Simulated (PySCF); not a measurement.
Gas-phase reaction: N₂ + 4 SiH₄ = 2 H₃SiNH₂ + Si₂H₆

Energies from PySCF, thermal terms from the rigid-rotor harmonic-oscillator model, ideal gas at 1 bar. † marks an energy on the PBE0/def2-TZVP geometry and frequencies; other levels use their own. CCSD(T) freezes the core. 6-31G* has spherical d functions here. All species are closed-shell singlets. B3LYP is the form with VWN-RPA correlation. H₃SiNH₂: computed as isolated molecules; such fragments, hydroxides, amides, oligomers or adducts are transient or little studied in the gas. CCSD(T) isn't extrapolated to the basis-set limit; its ΔH°(298 K) is -50.3 kJ in def2-SVP and -120.6 kJ in def2-TZVPP. The harmonic model lacks anharmonicity and excited electronic states, which grow with temperature; levels with a mode under 35 cm⁻¹ are left out. Internal rotation in H₃SiNH₂, Si₂H₆ is treated as a harmonic vibration of one conformer, which makes the entropy rough.

ΔH° and ΔS° at 298 K: B3LYP/6-31G* -84 kJ, -211 J/K; BLYP/def2-TZVP† -88 kJ, -208 J/K; CCSD(T)/def2-SVP† -50 kJ, -208 J/K.

Question: With the heat capacities included, give log10 K (1 bar) at 500, 600, 1200, 1600, 2000 K from B3LYP/6-31G*, BLYP/def2-TZVP†, CCSD(T)/def2-SVP†.

Answer: 
```json
[
 {"T (K)": "500", "B3LYP/6-31G*": "-2.2", "BLYP/def2-TZVP†": "-1.5", "CCSD(T)/def2-SVP†": "-5.5"},
 {"T (K)": "600", "B3LYP/6-31G*": "-3.6", "BLYP/def2-TZVP†": "-3.0", "CCSD(T)/def2-SVP†": "-6.3"},
 {"T (K)": "1200", "B3LYP/6-31G*": "-6.8", "BLYP/def2-TZVP†": "-6.4", "CCSD(T)/def2-SVP†": "-8.1"},
 {"T (K)": "1600", "B3LYP/6-31G*": "-7.5", "BLYP/def2-TZVP†": "-7.1", "CCSD(T)/def2-SVP†": "-8.4"},
 {"T (K)": "2000", "B3LYP/6-31G*": "-7.9", "BLYP/def2-TZVP†": "-7.5", "CCSD(T)/def2-SVP†": "-8.5"}
]
```
